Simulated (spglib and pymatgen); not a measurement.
## Ba$_{3}$In(BO$_{3}$)$_{3}$ structure problem

A powder of Ba3In(BO3)3 is trigonal.

Simulated powder pattern, Ag Kα, λ = 0.560885 Å (kinematic, ideal powder, no thermal factors, no anomalous dispersion; the 18 strongest lines at most, above 1 %, up to 2θ = 30°):

```json
[
 {"2θ (°)": "7.41", "I/Imax (%)": "19"},
 {"2θ (°)": "8.39", "I/Imax (%)": "41"},
 {"2θ (°)": "10.04", "I/Imax (%)": "36"},
 {"2θ (°)": "10.26", "I/Imax (%)": "100"},
 {"2θ (°)": "10.99", "I/Imax (%)": "37"},
 {"2θ (°)": "11.41", "I/Imax (%)": "15"},
 {"2θ (°)": "12.49", "I/Imax (%)": "32"},
 {"2θ (°)": "13.09", "I/Imax (%)": "20"},
 {"2θ (°)": "13.29", "I/Imax (%)": "21"},
 {"2θ (°)": "14.36", "I/Imax (%)": "17"},
 {"2θ (°)": "15.68", "I/Imax (%)": "26"},
 {"2θ (°)": "16.53", "I/Imax (%)": "20"},
 {"2θ (°)": "16.81", "I/Imax (%)": "23"},
 {"2θ (°)": "17.23", "I/Imax (%)": "17"},
 {"2θ (°)": "17.56", "I/Imax (%)": "26"},
 {"2θ (°)": "18.00", "I/Imax (%)": "14"},
 {"2θ (°)": "18.15", "I/Imax (%)": "15"},
 {"2θ (°)": "18.96", "I/Imax (%)": "16"}
]
```

### Question
Index the lines and give the lattice centring and cell parameters.

### Answer
Centring R, a = b = 12.823 Å, c = 9.429 Å, α = β = 90.00°, γ = 120.00°. Lines: 7.41° (0 1 -1 2), 8.39° (3 -1 -2 1)+(2 1 -3 1), 10.04° (2 2 -4 0), 10.26° (1 2 -3 2)+(3 -2 -1 2), 10.99° (1 3 -4 1)+(4 -3 -1 1), 11.41° (1 1 -2 3)+(2 -1 -1 3), 12.49° (4 -1 -3 2)+(3 1 -4 2), 13.09° (3 2 -5 1)+(5 -2 -3 1), 13.29° (4 1 -5 0)+(1 4 -5 0), 14.36° (4 -2 -2 3)+(2 2 -4 3), 15.68° (3 -1 -2 4)+(2 1 -3 4), 16.53° (5 1 -6 1)+(6 -1 -5 1), 16.81° (5 -1 -4 3)+(4 1 -5 3), 17.23° (1 3 -4 4)+(4 -3 -1 4), 17.56° (6 -5 -1 2)+(1 5 -6 2), 18.00° (7 -3 -4 1)+(4 3 -7 1), 18.15° (2 5 -7 0)+(5 2 -7 0), 18.96° (3 4 -7 2)+(7 -4 -3 2). The structure behind the pattern has space group R-3, hexagonal axes (No. 148); the lines alone need not fix it.

The structure is the DFT-relaxed one (GGA, GGA+U or r2SCAN) of Materials Project entry mp-866313. (spglib and pymatgen; tolerance 0.01 Å.)
